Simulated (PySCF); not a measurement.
Gas-phase reaction: InCl₂ + 3 H ⇌ InH₃ + 2 Cl

Computed with PySCF (xtb for GFN2) and rigid-rotor harmonic-oscillator thermochemistry at 1 bar. † marks an energy on the PBE0/def2-TZVP geometry and frequencies; other levels use their own. CCSD(T) freezes the core. Open shells (unrestricted): InCl₂ (multiplicity 2), H (multiplicity 2), Cl (multiplicity 2, electronic degeneracy 6); the rest are closed-shell singlets. GFN2 has no spin-polarisation term. Spin-orbit splitting is ignored; it lowers the true energy and changes the entropy of Cl. B3LYP is the form with VWN-RPA correlation. In: scalar-relativistic def2 core potential, no spin-orbit coupling. InCl₂, InH₃: computed as isolated molecules; such fragments, hydroxides, amides, oligomers or adducts are transient or little studied in the gas. CCSD(T) isn't extrapolated to the basis-set limit; its ΔH°(298 K) is -98.7 kJ in def2-SVP and -95.7 kJ in def2-TZVPP. The harmonic model lacks anharmonicity and excited electronic states, which grow with temperature; levels with a mode under 35 cm⁻¹ are left out. Soft modes under 120 cm⁻¹ make the harmonic entropy rough for InCl₂.

```tsv
level	ΔE electronic, kJ	ΔH°(298 K), kJ	ΔS°(298 K), J/K	ΔG°(2000 K), kJ
B3LYP/def2-TZVP†	-120	-89	-93	132
BLYP/def2-TZVP†	-104	-73	-93	148
CCSD(T)/def2-SVP†	-129	-99	-93	123
GFN2-xTB	-151	-126	-100	106
M06-2X/def2-TZVP†	-56	-26	-93	196
PBE/def2-SVP	-47	-18	-94	205
PBE/def2-TZVP†	-54	-23	-93	198
PBE0/def2-QZVP†	-75	-45	-93	176
PBE0/def2-SVP†	-73	-43	-93	178
r2SCAN/def2-TZVP†	-73	-43	-93	178
ωB97X-V/def2-TZVP†	-108	-78	-93	143
```
ΔH° is lowest at GFN2-xTB and highest at PBE/def2-SVP. No reference value is set beside these.
